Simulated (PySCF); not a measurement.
Gas-phase reaction: 2 GaH₃ + Br₂ ⇌ 2 GaBr + 6 H

Energies from PySCF, thermal terms from the rigid-rotor harmonic-oscillator model, ideal gas at 1 bar. † marks an energy on the PBE0/def2-TZVP geometry and frequencies; other levels use their own. MP2 and CCSD(T) freeze the core. 6-31G* has spherical d functions here. Open shells (unrestricted): H (multiplicity 2); the rest are closed-shell singlets. B3LYP is the form with VWN-RPA correlation. Br, Ga: all electrons, no relativistic terms. GaH₃: computed as isolated molecules; such fragments, hydroxides, amides, oligomers or adducts are transient or little studied in the gas. MP2 isn't extrapolated to the basis-set limit. CCSD(T) isn't extrapolated to the basis-set limit.

```
level               ΔH°(298 K), kJ
------------------  --------------
B3LYP/6-31G*                   911
B3LYP/def2-TZVP†               933
CCSD(T)/def2-SVP†              895
HF/def2-TZVP†                    …
MP2/def2-SVP†                    …
PBE/def2-TZVP†                   …
PBE0/def2-TZVP                   …
LDA/def2-TZVP†                1058
ωB97M-V/def2-TZVP†             942
```

Question: Fill in the missing entries.

Answer: 
- HF/def2-TZVP†, ΔH°(298 K), kJ: 630
- MP2/def2-SVP†, ΔH°(298 K), kJ: 831
- PBE/def2-TZVP†, ΔH°(298 K), kJ: 888
- PBE0/def2-TZVP, ΔH°(298 K), kJ: 902
